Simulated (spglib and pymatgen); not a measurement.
Simulated powder pattern, Co Kα, λ = 1.79026 Å (kinematic, ideal powder, no thermal factors, no anomalous dispersion; the 14 strongest lines at most, above 1 %, up to 2θ = 90°):

| 2θ (°) | I/Imax (%) |
|---|---|
| 21.80 | 5.1 |
| 23.87 | 12 |
| 27.05 | 100 |
| 37.32 | 26 |
| 39.89 | 5.8 |
| 45.91 | 28 |
| 48.86 | 8.0 |
| 55.77 | 13 |
| 61.24 | 31 |
| 64.83 | 11 |
| 65.56 | 3.8 |
| 70.74 | 11 |
| 72.43 | 13 |
| 79.57 | 5.0 |

Problem. Pick the candidate that matches the pattern.
A. K3FeF6, Fm-3m (No. 225), a = b = c = 8.7619 Å, α = β = γ = 90.00°
B. LiFeF4, C2/m (No. 12), a = 12.8385 Å, b = 3.9228 Å, c = 6.6093 Å, α = γ = 90.00°, β = 108.42°
C. LiFeF4, P2/c (No. 13), a = 5.5203 Å, b = 5.6248 Å, c = 5.4720 Å, α = γ = 90.00°, β = 118.12°
D. CaFeF6, R-3, hexagonal axes (No. 148), a = b = 5.2486 Å, c = 14.1995 Å, α = β = 90.00°, γ = 120.00°

Solution. D, CaFeF6, R-3, hexagonal axes (No. 148), a = b = 5.2486 Å, c = 14.1995 Å, α = β = 90.00°, γ = 120.00°

Other candidates: LiFeF4, DFT-relaxed, Materials Project mp-2411702; LiFeF4, DFT-relaxed, Materials Project mp-1176693; K3FeF6, DFT-relaxed, Materials Project mp-1111491.

The structure is the DFT-relaxed one (GGA, GGA+U or r2SCAN) of Materials Project entry mp-1404740. By spglib and pymatgen, symprec 0.01 Å.
